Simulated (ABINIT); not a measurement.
Input and output of a self-consistent single point for WSi2 (I4mm, 3 atoms in the cell) (ABINIT).

Computed with PBE, norm-conserving pseudopotentials (PseudoDojo nc-sr-05 PBE standard) (plane waves; ABINIT).

The change in words: lattice scaled by 0.98; tsmear: 0.1 eV → 0.05 eV. Reference geometry:
```yaml
crystal:
  lattice:
    - [-1.60018, 1.60018, 3.90326]
    - [1.60018, -1.60018, 3.90326]
    - [1.60018, 1.60018, -3.90326]
  atoms:
    - { symbol: Si, position: [0.67141, 0.67141, 0.00000] }
    - { symbol: Si, position: [0.33500, 0.33500, 0.00000] }
    - { symbol: W, position: [0.00000, 0.00000, 0.00000] }
```

Reference input (self-consistent single point, DFT, PBE, plane waves, norm-conserving pseudopotentials (PseudoDojo nc-sr-05 PBE standard)): pseudos = [Si.upf, W.upf]; ecut = 1007 eV; occopt = 7; tsmear = 0.1 eV; ngkpt = 7 7 7; nshiftk = 1; shiftk = 0 0 0; potentials = PseudoDojo nc-sr-05 PBE standard; nband = 16; kptopt = 1; nstep = 100; toldfe = 1e-09 Ha. This run's input differs from it in these lines:

```diff
@@ -3,7 +3,7 @@
 pseudos "Si.upf, W.upf"
-acell 8.5261175162 8.5261175162 8.5261175162
+acell 8.3555949272 8.3555949272 8.3555949272
 rprim
-        -0.3546645226    0.3546645226    0.8651162655
-         0.3546645226   -0.3546645226    0.8651162655
-         0.3546645226    0.3546645226   -0.8651162655
+        -0.3546644649    0.3546644649    0.8651163128
+         0.3546644649   -0.3546644649    0.8651163128
+         0.3546644649    0.3546644649   -0.8651163128
 natom 3
@@ -18,3 +18,3 @@
 occopt 7
-tsmear 0.1 eV
+tsmear 0.05 eV
 nband 16
```

The program printed (abridged):

```
--- !BeginCycle
solver: {iscf: 7, nstep: 100, nline: 4, wfoptalg: 0, }
tolerances: {toldfe: 1.00E-09, }
...

     iter   Etot(hartree)      deltaE(h)  residm     vres2
 ETOT  1  -84.309005548178    -8.431E+01 1.164E-01 2.919E+01
 ETOT  2  -84.340633394071    -3.163E-02 2.475E-02 4.380E+01
 ETOT  3  -84.344007279671    -3.374E-03 1.221E-02 4.588E-01
 ETOT  4  -84.344040669240    -3.339E-05 3.476E-03 3.884E-03
 ETOT  5  -84.344040918410    -2.492E-07 1.690E-03 4.713E-04
 ETOT  6  -84.344040951531    -3.312E-08 3.061E-03 5.746E-06
 ETOT  7  -84.344040951898    -3.668E-10 7.228E-04 1.874E-07
 ETOT  8  -84.344040951913    -1.467E-11 2.331E-03 8.453E-10
 At SCF step    8, etot is converged :
  for the second time, diff in etot=  1.467E-11 < toldfe=  1.000E-09

 Cartesian components of stress tensor (hartree/bohr^3)
  sigma(1 1)= -7.39796114E-04  sigma(3 2)=  0.00000000E+00
  sigma(2 2)= -7.39796114E-04  sigma(3 1)=  0.00000000E+00
  sigma(3 3)= -8.30681953E-04  sigma(2 1)=  0.00000000E+00

 ----iterations are completed or convergence reached----

 reduced coordinates (array xred) for    3 atoms
       0.671405000000      0.671405000000      0.000000000000
       0.335000000000      0.335000000000      0.000000000000
       0.000000000000      0.000000000000      0.000000000000
 cartesian forces (eV/Angstrom) at end:
    1     -0.00000000000000    -0.00000000000000    -0.57057195823419
    2     -0.00000000000000     0.00000000000000     0.08083979365760
   [... lines left out ...]
 Fermi (or HOMO) energy (hartree) =   0.54477   Average Vxc (hartree)=  -0.47511
   [... lines left out ...]
total_energy        : -8.43440409519128E+01
total_energy_eV     : -2.29511807464606E+03
band_energy         : -4.57273800601234E+00
...

-Cartesian components of stress tensor (GPa)         [Pressure=  2.2657E+01 GPa]
- sigma(1 1)= -2.17655495E+01  sigma(3 2)=  0.00000000E+00
- sigma(2 2)= -2.17655495E+01  sigma(3 1)=  0.00000000E+00
- sigma(3 3)= -2.44395027E+01  sigma(2 1)=  0.00000000E+00

 Calculation completed.
```

The run converged in 8 iterations. Against the reference run the free energy goes up by 67.6 meV/atom, the pressure goes from 5.70 to 22.66 GPa and the largest force goes from 0.618 to 0.571 eV/Å.

The starting cell has typed, rounded lattice constants, without a prior relaxation at this level. Its lattice was rescaled by up to half a per cent. One atom was moved a little off its site on purpose. For this run, on top of that: lattice scaled by 0.98. Spin polarisation is off. With a pressure of about 23 GPa the cell is away from its equilibrium volume at this level.

Cost on one core of a shared machine: roughly 80 s.
